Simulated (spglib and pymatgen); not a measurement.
This cell was written in a non-standard basis with a shifted origin.

```
CELL_PARAMETERS angstrom
      3.65813     0.00000    -3.87657
     -1.82906     8.51089     0.00000
      0.00000     0.00000     3.87657
ATOMIC_POSITIONS crystal
  As 0.39089 0.23814 0.26436
  As 0.06771 0.59178 0.44118
  Mn 0.53994 0.53624 0.41341
  Mn 0.91866 0.29368 0.29213
  Mn 0.28912 0.03460 0.66259
  Mn 0.67468 0.80572 0.04815
  Mn 0.16948 0.79532 0.04295
  Mn 0.78392 0.02420 0.65739
```

Task: Reduce this cell to its standard setting and name the space group.

Result: Orthorhombic, point group mmm, Pearson symbol oS16; the primitive cell holds 8 atoms. Sites, in one of the equivalent choices of origin:

Space group Cmcm (No. 63); a = 3.658 Å, b = 17.022 Å, c = 3.877 Å, α = β = γ = 90.00°

| atom | site | symmetry | x | y | z |
|---|---|---|---|---|---|
| Mn | 4c | m2m | 0.0000 | 0.5598 | 0.2500 |
| Mn | 4c | m2m | 0.0000 | 0.0546 | 0.7500 |
| Mn | 4c | m2m | 0.0000 | 0.1894 | 0.2500 |
| As | 4c | m2m | 0.0000 | 0.3384 | 0.2500 |

Coordinates from mp-2668 of the Materials Project (computed, not measured). By spglib and pymatgen, symprec 0.01 Å.
